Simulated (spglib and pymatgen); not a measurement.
```cif
data_C4B2Sc4
_chemical_formula_sum 'Sc4 B2 C4'
_space_group_name_H-M_alt 'I4/mmm'
_space_group_IT_number 139
_space_group_name_Hall '-I 4 2'
_cell_length_a 3.34021
_cell_length_b 3.34021
_cell_length_c 10.66938
_cell_angle_alpha 90.000
_cell_angle_beta 90.000
_cell_angle_gamma 90.000
loop_
_atom_site_label
_atom_site_type_symbol
_atom_site_symmetry_multiplicity
_atom_site_Wyckoff_symbol
_atom_site_fract_x
_atom_site_fract_y
_atom_site_fract_z
_atom_site_occupancy
Sc1 Sc 4 e 0.00000 0.00000 0.34769 1
B1 B 2 a 0.00000 0.00000 0.00000 1
C1 C 4 e 0.00000 0.00000 0.13847 1
```

Q: Which lines does a powder of this crystal give with Cu Kα radiation (λ = 1.54184 Å)?

A: Simulated powder pattern, Cu Kα, λ = 1.54184 Å (kinematic, ideal powder, no thermal factors, no anomalous dispersion; the 30 strongest lines at most, above 1 %, up to 2θ = 90°):

```
2θ (°)  d (Å)  I/Imax (%)    hkl
------  -----  ----------  -----
16.62   5.335          19  (002)
27.99   3.188          27  (101)
33.60   2.667          34  (004)
36.92   2.435          92  (103)
38.10   2.362         100  (110)
41.83   2.160         7.3  (112)
51.38   1.778          12  (006)
51.69   1.768          34  (114)
54.98   1.670          29  (200)
57.85   1.594         2.5  (202)
62.81   1.479         6.2  (211)
65.73   1.421          21  (116)
66.00   1.416          15  (204)
67.55   1.387         7.4  (107)
68.08   1.377          27  (213)
78.58   1.217          12  (206)
81.51   1.181         8.1  (220)
83.19   1.161         1.7  (118)
87.27   1.117         5.1  (109)
88.24   1.107         1.1  (301)
```

Structure: Materials Project mp-10343, relaxed with DFT. Analysis: spglib and pymatgen, 0.01 Å.
